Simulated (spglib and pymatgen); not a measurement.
Space group P-31c (No. 163); a = b = 5.046 Å, c = 9.577 Å, α = β = 90.00°, γ = 120.00°

```csv
atom,site,symmetry,x,y,z
Li,2c,3.2,0.3333,0.6667,0.2500
Yb,2b,-3..,0.0000,0.0000,0.0000
Al,2d,3.2,0.6667,0.3333,0.2500
F,12i,1,0.3724,0.0309,0.1412
```

**Question.** Do the factor-group analysis of the Γ-point phonons.

**Answer.** Point group -3m, 18 atoms in the primitive cell, 54 modes. Γ = 3A1g + 5A2g + 8Eg + 4A1u + 6A2u + 10Eu. Acoustic: A2u + Eu. IR active: 5A2u + 9Eu. Raman active: 3A1g + 8Eg. Silent: 5A2g + 4A1u. (Labels as in phonopy's character tables, standard setting.)

Coordinates from mp-10103 of the Materials Project (computed, not measured). (spglib and pymatgen; tolerance 0.01 Å.)
